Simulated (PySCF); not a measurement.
Method: B3LYP-D3(BJ)/def2-TZVP // PBE0-D3(BJ)/def2-SVP in PySCF 2.14.0. All species are isolated molecules in the gas phase. One relaxed conformer stands for a flexible species; it need not be the lowest. B3LYP has the VWN-RPA correlation part, as in Gaussian. Delta-SCF ions had no search for a lower state. 

Reference species: [Ga(CH3)3(CO)] (neutral, multiplicity 1).

| Quantity | Result |
|---|---|
| HOMO–LUMO gap | 5.07 eV |
| HOMO | -7.06 eV |
| vertical ionisation energy (Delta-SCF) | 9.13 eV |

After one change: the HOMO–LUMO gap decreases by 0.78 eV; the HOMO rises by 0.75 eV; the vertical ionisation energy (Delta-SCF) falls by 0.87 eV.

Problem. What was changed between the two runs? The new species is one of these.
A. [Ga(CH3)3(pyridine)]
B. [Ga(CH3)3(CH3CN)]
C. [Ga(CH3)3(N(CH3)3)]
D. [Ga(CH3)3(NH3)]

Solution. A, [Ga(CH3)3(pyridine)]
